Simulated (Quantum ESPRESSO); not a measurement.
# Energy and gap at +3 % biaxial strain: 1T-PdSeTe, 1 layer

**Set-up.** Quantum ESPRESSO 7.5 driven by ASE, PBE, GBRV ultrasoft, ESM (bc1); atomic heights clamped; cell area 13.103 Å² at zero strain.

| strain (%) | energy (meV a cell) | gap on the mesh (eV) |
| --- | --- | --- |
| −3 | 119.38 | 0.351 |
| −1.5 | 33.99 | 0.443 |
| 0 | 0.00 | 0.502 |
| +1.5 | 11.02 | 0.522 |

To predict: What are energy and gap at +3 %, and how stiff is the sheet?

**Fit.** About zero, E'' = (33.99 + 11.02 − 2 × 0.00)/1.5² = 20.00 meV per %² and E' = (11.02 − 33.99)/3 = −7.66 meV per %. With E = A K ε², where K = (C11 + C22)/2 + C12 (C11 + C12 for a hexagonal sheet), K = 20.00 × 10/(2 × 13.103) × 16.02 = 122 N/m. The parabola gives E(+3 %) = 0.00 + 3 × (−7.66) + 4.5 × 20.00 = 67.1 meV. Continuing the last slope, the gap is 2 × 0.522 − 0.502 = 0.542 eV.

What the calculation gave: E = 61.3 meV and the gap 0.536 eV. The parabola misses by +5.8 meV, too high, since bonds soften under tension. The gap's line misses by +0.006 eV.

Caveats: Clamped heights stiffen sheets with several planes. Semilocal gap, no spin-orbit coupling.

Cost of the run (Quantum ESPRESSO, whole script of 5 runs, PBE, TePdSe, k-mesh 12×12×1, cutoff 40 Ry): 2.8 min of wall time on 4 MPI ranks of Arm Neoverse V2, shared host.
